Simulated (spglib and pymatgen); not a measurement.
Simulated powder pattern, Cu Kα1, λ = 1.54056 Å (kinematic, ideal powder, no thermal factors, no anomalous dispersion; the 14 strongest lines at most, above 1 %, up to 2θ = 90°):

```tsv
2θ (°)	I/Imax (%)
30.74	35
31.33	100
36.16	69
51.68	25
52.45	24
61.34	15
62.03	30
62.37	15
65.36	13
76.73	8.2
83.97	6.7
85.80	13
87.27	12
88.49	12
```

Question: To which candidate does the pattern belong?
A) PbS, R3m, hexagonal axes (No. 160), a = b = 4.2253 Å, c = 10.3558 Å, α = β = 90.00°, γ = 120.00°
B) PbSe, Fmm2 (No. 42), a = 6.2363 Å, b = 24.0016 Å, c = 6.2509 Å, α = β = γ = 90.00°
C) Tl9Pd13, P-3m1 (No. 164), a = b = 9.0702 Å, c = 5.7225 Å, α = β = 90.00°, γ = 120.00°
D) TlPb, R-3m, hexagonal axes (No. 166), a = b = 3.4864 Å, c = 17.4397 Å, α = β = 90.00°, γ = 120.00°

Answer: D, TlPb, R-3m, hexagonal axes (No. 166), a = b = 3.4864 Å, c = 17.4397 Å, α = β = 90.00°, γ = 120.00°

Other candidates: Tl9Pd13, DFT-relaxed, Materials Project mp-1297; PbS, DFT-relaxed, Materials Project mp-1057015; PbSe, DFT-relaxed, Materials Project mp-22009.

Coordinates from mp-1216530 of the Materials Project (computed, not measured). Worked out with spglib and pymatgen to 0.01 Å.
